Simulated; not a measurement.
# Phonons of ZrZnIn in the AlB2 type, part 2 of 2

The plan: relax ZrZnIn in the AlB2 type, check its phonons, and, if the lattice is stable, compute its Eliashberg function and ρ(T).

DFT PBE, scalar-relativistic, plane waves, PAW; PAW set soft_1.

So far. Step 2 (Relaxation): The largest force is now zero by symmetry and the largest stress component 0.040 GPa. Step 3 (Relaxing tightly for phonons): The largest force is now zero by symmetry and the largest stress component 9.5e-5 GPa, small enough for phonons. The relaxed cell has a = 4.567, c = 3.302 Å (conventional setting).

The structure was built from a prototype and need not be the compound's stable phase.

## 4. Phonons by linear response: q 2×2×2, k 4×4×6

Couplings are defined for a stable lattice alone, so phonons come first.

input.yaml reads:

```yaml
crystal:
  lattice:
    - [4.5673127122, 0.0, 0.0]
    - [-2.2836563561, 3.9554088358, 0.0]
    - [0.0, 0.0, 3.3020060695]
  atoms:
    - { symbol: Zr, position: [0.0, 0.0, 0.0] }
    - { symbol: In, position: [0.3333333333, 0.6666666667, 0.5] }
    - { symbol: Zn, position: [0.6666666667, 0.3333333333, 0.5] }
kpoints:
  mp_grid: { grid: [4, 4, 6] }
hamiltonian:
  xc: pbe
  pseudopotentials: { kind: paw, paw: { folder: soft_1 } }
scf:
  occupations: { method: methfessel_paxton, width: 0.2 }
output:
  eigenvalues: true
phonons:
  method: dfpt
  qmesh: [2, 2, 2]
  temperatures: { t_max: 1000, t_step: 50 }
  qpath:
    path:
      - [[0.0, 0.0, 0.0], [0.5, 0.0, 0.0], [0.33333333, 0.33333333, 0.0], [0.0, 0.0, 0.0], [0.0, 0.0, 0.5], [0.5, 0.0, 0.5], [0.33333333, 0.33333333, 0.5], [0.0, 0.0, 0.5]]
      - [[0.5, 0.0, 0.5], [0.5, 0.0, 0.0]]
      - [[0.33333333, 0.33333333, 0.5], [0.33333333, 0.33333333, 0.0]]
    npoints: 10
```

Started as:

```bash
$ dft run input.yaml --threads 4 --pin off --max-ram 12288MiB --backend cpu --events-out ev --progress --plain --runs-dir out
```

Numbers of over 12 decimals in the logs are rounded to 6 here.

What it wrote:

```text
[...]
Crystal: 3 atoms, lattice volume = 59.653 Å³
Basis set: ecut = 420 eV, 1169 PW (Γ), exchange–correlation on 64×64×48 points (8 copies of the dense FFT grid, shifted against one another)
Bands: 23, of which v1, the nominal top of the filled ones, is band 19 counted from 1 (18 counted from 0)
Symmetry: 12 space group operations
k-points: 16 of 96 (time reversal used)
[...]
SCF iter   1: F=—  HF=-13102.651526 eV  |F-HF|=—  |Δ(HF+E_count)|=         —  Δρ=7.10e-2  dr2=4.23e0  ethr=3.10e-3  ⟨swp⟩=5.2  Hψ=1748  notcnv=0
[...]
SCF iter  11: F=-13101.561735 eV  HF=-13101.561735 eV  |F-HF|=3.64e-12  |Δ(HF+E_count)|=  2.00e-11  S|Δr|=    0.00e0  Δρ=7.23e-8  dr2=3.23e-12  ethr=1.00e-12  ⟨swp⟩=4.6  Hψ=1906  notcnv=0
SCF 1 converged in 11 iterations: F = -13101.561735 eV  dr2 = 3.23e-12
[...]
phonons: the bands overlap, so this run is a metal and interpolates without the dipole-dipole term. If the crystal is really an insulator or semiconductor, its LO-TO splitting is missing
NSCF: frozen V_eff on 16 k-points
WARN: eigensolver did not converge in 4 slots of this pass, the one above among them; of largest residual over every band (k=6): 1 band(s) unlocked (lowest unlocked band 22, counted from 0; max residual 4.57e-5 eV among the unlocked bands, 4.57e-5 eV over every band); of lowest unlocked band (k=1): band 22
[...]
DFPT response loops at q = (0, 0, 0) (fractional): preconditioner auto → Kerker (q_TF=auto, 2.520 Å⁻¹) (partly filled bands, converged f_vac=0.000); β = 1.00, the filter's whole step (`scf.mixing.beta` (0.50) is not read by the response loops under this deck's `scf.mixing.preconditioner`; to damp them name `kerker` or `kerker_dos`, under which they read `scf.mixing.beta`, and type it under 1.00, their step now; both keys bind the ground state too); Broyden in place of MSR1
[...]
SCF converged after 11 iterations
Stability not checked: this state was not tested for a lower state beside it, because cold or Methfessel-Paxton smearing, or corrected tetrahedra, fill the levels in a way that the test cannot read (fill_not_monotonic; see scf.lower_state_search)
Free energy (F): -13101.561735 eV
[...]
Internal energy: -13101.569721 eV  (E = F + TS)
E sigma→0 (E₀):  -13101.563731 eV
Entropy (-TS):   0.007986 eV (2.662 meV/atom)
Fermi energy:    12.911778 eV
[...]
--- Band table (eV; the first three rows and the last of 16) ---
  k-point 0: bands = [... 15 lower, 10.8908, 10.8908, 11.9919, 13.6229, 15.3499, 15.3499, 16.1089, 16.1089]
  k-point 1: bands = [... 15 lower, 11.3056, 11.3056, 12.1878, 13.9400, 13.9439, 13.9439, 15.5006, 17.8406]
  k-point 2: bands = [... 15 lower, 10.4799, 12.4222, 12.4222, 12.8211, 12.8211, 14.9428, 15.9979, 16.5012]
  k-point 15: bands = [... 15 lower, 9.1754, 10.4075, 11.5233, 11.6482, 14.6945, 15.2290, 15.2342, 16.7929]
--- Phonons (Γ-DFPT): 6 representative perturbations + reference (Σ response iterations 18) ---
  ASR residual: 5.834e-5 → 0.000e0 eV/Å²; symmetrization residual: 1.836e-5 eV/Å²
  ASR residual per site (eV/Å²): 5.83e-5 2.22e-5 4.44e-5
  Γ frequencies (cm⁻¹): 0.00 0.00 0.00 47.51 132.60 157.65 157.65 211.45 211.45
--- Phonons (arbitrary-q DFPT): 4 irreducible q on the 2×2×2 mesh ---
  q = [0.0000, 0.0000, 0.0000] (star 1, of the zone-centre solve; hermiticity 3.74e-6, symmetrization 7.71e-13): -0.00 0.00 0.00 47.51 132.60 157.65 157.65 211.45 211.45
  q = [0.0000, 0.0000, -0.5000] (star 1, 6 solved perturbations in 132 linear systems a pass and spin channel, the states on 28 of 96 k-point pairs; hermiticity 3.13e-6, symmetrization 2.54e-8): -43.69 100.10 100.10 124.93 148.11 162.82 162.82 204.71 204.71
  q = [0.0000, -0.5000, 0.0000] (star 3, 9 solved perturbations on 28 of 96 k-point pairs; hermiticity 6.23e-5, symmetrization 1.35e-5): 55.16 73.72 76.43 114.48 130.95 132.25 149.82 195.14 226.49
[...]
sum rule: each row above includes the acoustic sum rule's correction from the zone centre's row sums; it moved no ω² by more than (0.43 cm⁻¹)²
  mesh force constants: q→R imaginary residual 2.13e-17; ASR residual 5.834e-5 → 0.000e0 eV/Å²; symmetrization residual 8.882e-15 eV/Å²
  interpolated dispersion: 93 rows × 9 modes
  density of states and harmonic sums: on the 16×16×20 q-mesh, interpolated from the force constants of a 2×2×2 supercell (no non-analytic term)
  largest difference from the sums on the solved wave vectors: F 1.20e-1 eV, S 1.58e-4 and C_V 3.86e-5 eV/K
  zero-point energy: 0.070680 eV/cell   skipped modes (ω ≤ 0): 146, of them read as no rigid motion or as one in doubt: 143 (4.277e-1 modes/cell left out, lowest -44.44 cm⁻¹)   left out of the sums: 4.76e-2 of the cell's modes: C_V's classical limit lies that fraction below 3 k_B per atom; for a crystal, a wire or a layer, F and S can be off by more, and a phonons.interpolated_qmesh denser along its periods is the remedy for the sampling
```

Run time: 36 s. Hardware: 4 threads of Arm Neoverse V1, shared host; peak memory 0.5 GiB; 2.2 min of CPU time.

This step gave:

```yaml
share_of_imaginary_modes_in_the_plain_interpolation_between_solved_wavevectors: 0.0473
highest_frequency_solved_or_plainly_interpolated: 226.5 cm⁻¹
```

Solved on the 2×2×2 mesh alone; all other wavevectors are interpolated. The phonon branches at the labelled points (cm⁻¹):

```csv
point,branch 1,branch 2,branch 3,branch 4,branch 5,branch 6,branch 7,branch 8,branch 9
Γ,0,0,0,48,133,158,158,211,211
halfway,49,50,56,90,132,141,146,208,220
M,55,74,76,114,131,132,150,195,226
halfway,56,74,78,109,126,133,163,194,224
K,57,76,84,98,126,134,183,184,222
halfway,51,54,61,103,132,135,146,209,220
Γ,0,0,0,48,133,158,158,211,211
halfway,11,70,70,85,143,160,160,208,208
A,-44,100,100,125,148,163,163,205,205
halfway,-44,96,98,106,148,163,166,198,207
L,-40,61,92,112,145,161,170,194,208
halfway,-39,65,82,123,147,156,171,183,214
H,-38,68,76,131,150,151,172,174,217
halfway,-44,91,92,111,148,160,168,194,209
A,-44,100,100,125,148,163,163,205,205
jump to L,-40,61,92,112,145,161,170,194,208
halfway,27,63,86,121,137,148,154,194,219
M,55,74,76,114,131,132,150,195,226
jump to H,-38,68,76,131,150,151,172,174,217
halfway,28,67,80,118,132,150,174,181,220
K,57,76,84,98,126,134,183,184,222
```

The phonon branches as a text plot (rows in cm⁻¹):

```
    221 |  *************                  ***        ************
    210 |****        *********************   ********
    198 |    *****  *             ******      ***  *******
    187 |         **                    *    *                ***
    176 |         **                    ******            ******
    164 |       **  *       ************      *******     **
    153 |***  **       *****   ******   *********** ******* **
    142 |  ***       **     ***      *****         *****  *   *
    131 |*******************     *       ****     *   ***********
    119 |     **     *         ** *     *    *  ** *******  **
    108 |   **  **  * *            *****      **              *
     97 |         **          **********      ******           **
     85 |         **         **         **   *      ****     ****
     74 |  *  *******       **       **   ****          ***** ***
     63 |   **       ***    *          *****       *****  ****
     51 |******************                             **    ***
     40 | **           **  *                          **
     29 | *             *  **                                *
     18 |**              **
      6 |*                   *                       *      *
     -5 |
    -16 |
    -28 |                     *                     *      *
    -39 |                      *********************      *
         Γ     M  K      Γ       A     L   H     A|L    M|H     K
```

Lowest modes at the softest wavevector of the mesh. The modes at q = (0.000, 0.000, 0.500) (shares of kinetic energy by element, %) (negative means imaginary):

```csv
mode,frequency (cm⁻¹),Zr %,In %,Zn %
1,-43.7,0,17,83
2,100.1,0,62,38
3,100.1,0,62,38
4,124.9,0,83,17
5,148.1,100,0,0
6,162.8,100,0,0
```

Displacements in mode 1 (-43.7 cm⁻¹), the largest set to 1, in the home cell:
```
Zr1  0.00  0.00  0.00
In2  0.00  0.00  0.34
Zn3  0.00  0.00 -1.00
```

Displacements in mode 6 (162.8 cm⁻¹), the largest set to 1, in the home cell:
```
Zr1 0.00 1.00 0.00
In2 0.00 0.00 0.00
Zn3 0.00 0.00 0.00
```

Among the solved wavevectors the lowest mode, translations apart, is -43.7 cm⁻¹, imaginary.

## 5. Lattice stability: q 3×3×2, k 6×6×6

An imaginary mode on so few k-points may come from the sampling, so the phonons are repeated with another q and k mesh.

Edit input.yaml of step 4 so:

```diff
@@ -10,3 +10,3 @@
 kpoints:
-  mp_grid: { grid: [4, 4, 6] }
+  mp_grid: { grid: [6, 6, 6] }
 hamiltonian:
@@ -20,3 +20,3 @@
   method: dfpt
-  qmesh: [2, 2, 2]
+  qmesh: [3, 3, 2]
   temperatures: { t_max: 1000, t_step: 50 }
```

What it wrote:

```text
[...]
Crystal: 3 atoms, lattice volume = 59.653 Å³
Basis set: ecut = 420 eV, 1169 PW (Γ), exchange–correlation on 64×64×48 points (8 copies of the dense FFT grid, shifted against one another)
Bands: 23, of which v1, the nominal top of the filled ones, is band 19 counted from 1 (18 counted from 0)
Symmetry: 12 space group operations
k-points: 28 of 216 (time reversal used)
[...]
SCF iter   1: F=—  HF=-13102.658339 eV  |F-HF|=—  |Δ(HF+E_count)|=         —  Δρ=7.12e-2  dr2=4.26e0  ethr=3.10e-3  ⟨swp⟩=5.1  Hψ=3066  notcnv=0
[...]
SCF iter  11: F=-13101.575652 eV  HF=-13101.575652 eV  |F-HF|=3.64e-12  |Δ(HF+E_count)|=  2.36e-11  S|Δr|=    0.00e0  Δρ=7.48e-8  dr2=2.90e-12  ethr=1.00e-12  ⟨swp⟩=4.6  Hψ=3271  notcnv=0
the search or the solves at the SCF's close seem to have found levels that the self-consistency loop had missed (the run counts 1). By its estimate they hold under 1e-12 electrons; where the run keeps them, the occupations were computed again with them
SCF 1 converged in 11 iterations: F = -13101.575652 eV  dr2 = 2.90e-12
[...]
SCF converged after 11 iterations
[...]
Free energy (F): -13101.575652 eV
[...]
Internal energy: -13101.581089 eV  (E = F + TS)
E sigma→0 (E₀):  -13101.577011 eV
Entropy (-TS):   0.005437 eV (1.812 meV/atom)
Fermi energy:    13.089249 eV
[...]
--- Band table (eV; the first three rows and the last of 28) ---
  k-point 0: bands = [... 15 lower, 10.8917, 10.8917, 11.9759, 13.6288, 15.3376, 15.3376, 16.1073, 16.1073]
  k-point 1: bands = [... 15 lower, 11.3063, 11.3063, 12.1767, 13.9348, 13.9348, 13.9458, 15.4983, 17.8366]
  k-point 2: bands = [... 15 lower, 10.4817, 12.4216, 12.4216, 12.8126, 12.8126, 14.9486, 15.9828, 16.5023]
  k-point 27: bands = [... 15 lower, 8.5619, 10.7335, 11.6071, 11.6595, 14.4221, 15.7235, 15.7490, 15.8068]
[...]
ASR residual: 7.505e-5 → 0.000e0 eV/Å²; symmetrization residual: 2.331e-5 eV/Å²
  ASR residual per site (eV/Å²): 3.52e-5 1.25e-5 7.51e-5
  Γ frequencies (cm⁻¹): 0.00 0.00 0.00 45.57 131.28 160.28 160.28 212.08 212.08
--- Phonons (arbitrary-q DFPT): 6 irreducible q on the 3×3×2 mesh ---
[...]
interpolated dispersion: 93 rows × 9 modes
[...]
```

Wall time 1.9 min (4 threads); peak memory 0.66 GiB.

Numbers from this step:

| Quantity | Value |
| --- | --- |
| share of imaginary modes in the plain interpolation between solved wavevectors | 0.0257 |
| highest frequency, solved or plainly interpolated | 226.8 cm⁻¹ |

Solved on the 3×3×2 mesh alone; all other wavevectors are interpolated. The phonon branches at the labelled points (cm⁻¹):

```csv
point,branch 1,branch 2,branch 3,branch 4,branch 5,branch 6,branch 7,branch 8,branch 9
Γ,0,0,0,46,131,160,160,212,212
halfway,49,51,58,90,134,143,145,209,221
M,55,74,76,115,129,136,152,191,227
halfway,56,75,78,107,123,135,164,191,224
K,57,76,85,95,121,134,182,182,222
halfway,51,56,62,101,134,136,145,208,221
Γ,0,0,0,46,131,160,160,212,212
halfway,13,71,71,87,146,163,163,208,208
A,-41,100,100,124,159,166,166,205,205
halfway,-36,96,97,108,159,167,167,200,208
L,-13,61,92,117,151,163,163,198,210
halfway,1,62,81,129,149,152,168,186,217
H,12,63,74,138,140,152,169,176,220
halfway,-32,90,91,114,158,162,170,195,211
A,-41,100,100,124,159,166,166,205,205
jump to L,-13,61,92,117,151,163,163,198,210
halfway,38,63,86,124,141,144,157,194,220
M,55,74,76,115,129,136,152,191,227
jump to H,12,63,74,138,140,152,169,176,220
halfway,39,64,79,113,137,148,172,181,221
K,57,76,85,95,121,134,182,182,222
```

The phonon branches as a text plot (rows in cm⁻¹):

```
    221 |  *************                 *****       ************
    210 |****        ********************     *******
    199 |    *      *             ******      **** ****
    188 |     ******                    **   *         ***
    177 |         **                      ***             *******
    165 |       **  *     **************************      ***
    154 |***  **       ***    *******************************
    143 |  ***       **     **           ****       ***   ** *
    132 |*******************             ****         ***** *****
    121 |     * *****          ****   ***    *  *********  **   *
    110 |    * ***  **             ***        **         *   *
     99 |   *     **  *       ********         ****           ***
     87 |         **         *        ***    **    ****       ***
     76 |  *  *******       ***      *   *****         ******* **
     65 |   **       ***              *******      *****  *****
     54 |  *************    *                          ***    ***
     43 |***           *****                          *      *
     32 |              **  **                        *     **
     21 |**             ***                         *
      9 |*               *   *           ****      *      *
     -2 |
    -13 |                              **    *
    -24 |                     *      **
    -35 |                      ******         *****
         Γ     M  K      Γ       A     L   H     A|L    M|H     K
```

Lowest modes at the softest wavevector of the mesh. The modes at q = (0.000, 0.000, 0.500) (shares of kinetic energy by element, %) (negative means imaginary):

```csv
mode,frequency (cm⁻¹),Zr %,In %,Zn %
1,-40.8,0,16,84
2,100.2,0,62,38
3,100.2,0,62,38
4,124.3,0,84,16
5,158.9,100,0,0
6,165.7,100,0,0
```

Displacements in mode 1 (-40.8 cm⁻¹), the largest set to 1, in the home cell:
```
Zr1  0.00  0.00  0.00
In2  0.00  0.00  0.33
Zn3  0.00  0.00 -1.00
```

Displacements in mode 6 (165.7 cm⁻¹), the largest set to 1, in the home cell:
```
Zr1 1.00 0.00 0.00
In2 0.00 0.00 0.00
Zn3 0.00 0.00 0.00
```

The modes has structure finer than the step of the table below, so its rows give means over 10 cm⁻¹, whole bins alone (the curve runs from -50.4 to 244 cm⁻¹). Peaks (cm⁻¹: height): In 66.0: 0.0516, 117.8: 0.0284, 154.7: 0.0181, 219.4: 0.0289; Zn -15.3: 0.00854, 51.2: 0.026, 80.8: 0.0179, 114.1: 0.00763, 152.9: 0.0217, 219.4: 0.0382; Zr 66.0: 0.0191, 136.3: 0.0711, 156.6: 0.0662.

Phonopy on the run's constants, 15x15x17 mesh, Gaussian sigma 2.1 cm⁻¹. The modes by wavenumber; means over each step; values in 1/cm⁻¹/cell:

```csv
wavenumber (cm⁻¹),In,Zn,Zr
-40,5.5e-4,0.00339,5.6e-6
-30,8.6e-4,0.00642,2.8e-5
-20,6.1e-4,0.00643,6.6e-5
-10,2.8e-4,0.00418,8.0e-5
0,1.3e-4,0.00256,8.8e-5
10,3.0e-4,0.00581,2.0e-4
20,9.3e-4,0.00926,5.4e-4
30,0.00147,0.0118,8.5e-4
40,0.00260,0.0171,0.00147
50,0.00554,0.0239,0.00233
60,0.0218,0.00701,0.00907
70,0.0425,0.00597,0.0134
80,0.0327,0.0148,0.00730
90,0.0215,0.0111,0.00349
100,0.00956,0.00397,0.00303
110,0.0177,0.00548,0.00839
120,0.0229,0.00552,0.0179
130,0.00601,0.00375,0.0328
140,0.00583,0.00801,0.0529
150,0.0130,0.0168,0.0522
160,0.0153,0.0127,0.0570
170,0.00603,0.00233,0.0201
180,0.00114,0.00439,6.7e-4
190,0.00840,0.0172,0.00328
200,0.0153,0.0254,0.00446
210,0.0207,0.0298,0.00305
220,0.0242,0.0320,0.00468
230,0.00230,0.00291,5.6e-4
```

No LO-TO term; unit eigenvectors of the mass-weighted matrix. Modes at Γ, with each element's share of the kinetic energy:

```csv
mode,frequency (cm⁻¹),symmetry,Zr %,In %,Zn %
1,0.0,unnamed,34,42,24
2,0.0,unnamed,34,42,24
3,0.0,unnamed,34,42,24
4,45.6,A2'',1,30,70
5,131.3,A2'',65,28,6
6,160.3,E',65,14,20
7,160.3,E',65,14,20
8,212.1,E',1,43,56
9,212.1,E',1,43,56
```

Displacements in mode 4 (45.6 cm⁻¹), the largest set to 1:
```
Zr1  0.00  0.00 -0.10
In2  0.00  0.00 -0.49
Zn3  0.00  0.00  1.00
```

Displacements in mode 5 (131.3 cm⁻¹), the largest set to 1:
```
Zr1  0.00  0.00  1.00
In2  0.00  0.00 -0.58
Zn3  0.00  0.00 -0.37
```

Among the solved wavevectors the lowest mode, translations apart, is -40.8 cm⁻¹, imaginary.

## 6. Summary of results

```
phonon run of the rows without a label of their own : PBE, q 3×3×2, k 6×6×6
softest mode on the q mesh                          : -40.8 cm⁻¹ at q = (0, 0, 0.5)
highest frequency, solved or plainly interpolated   : 227 cm⁻¹
```

The lattice is dynamically unstable at this level: a mode at q = (0, 0, 0.5) is imaginary, 40.8i cm⁻¹, so no harmonic coupling constant or resistivity is defined for this structure. These meshes are coarse, and single modes of a metal can move by tens of cm⁻¹ with the k mesh. The mode is weak and these meshes are coarse, so a denser k mesh or another smearing could remove it. The phonon runs are not spin-polarised. The structure was built by hand as an ordered model, and its stability against other phases was not tested.

[Logs are printed without paths, hosts, clocks, repeated set-up lines and the standing remarks that a program may print on its own settings, such as how far it seeks lower states.]

[Hosts, paths, dates, database ids (printed as entryN), source tags and the programs' standing remarks are cut or masked in the printed files.]
